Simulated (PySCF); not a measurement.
B(AsH2)(OMe)2 (C2H8AsBO2), SMILES COB([AsH2])OC.

Geometry optimised at r2SCAN-D4/def2-SVP. Other conformers were not sampled.

These are TDA-ωB97X/def2-SVPD (PySCF) values and carry that method's errors.

Vertical excitations. 

```
state  energy (eV)  λ (nm)      f                                                                  main pairs
-----  -----------  ------  -----  --------------------------------------------------------------------------
S1            6.50     191  0.049                                            HOMO→LUMO 62 %, HOMO→LUMO+2 22 %
S2            6.65     187  0.047                         HOMO→LUMO+2 56 %, HOMO→LUMO+1 21 %, HOMO→LUMO+4 9 %
S3            7.15     174  0.273                          HOMO→LUMO+1 51 %, HOMO→LUMO 12 %, HOMO→LUMO+3 10 %
S4            7.64     162  0.098                                                            HOMO→LUMO+5 81 %
S5            8.00     155  0.063  HOMO−1→LUMO 24 %, HOMO−1→LUMO+1 23 %, HOMO−2→LUMO+1 18 %, HOMO−2→LUMO 10 %
S6            8.20     151  0.040       HOMO→LUMO+3 31 %, HOMO→LUMO+6 23 %, HOMO−1→LUMO+1 13 %, HOMO→LUMO 7 %
T1            5.66     219      0                          HOMO→LUMO+1 51 %, HOMO→LUMO 24 %, HOMO→LUMO+2 11 %
T2            5.80     214      0                                          HOMO→LUMO+2 68 %, HOMO→LUMO+1 15 %
```
Triplets are in the Tamm–Dancoff approximation.
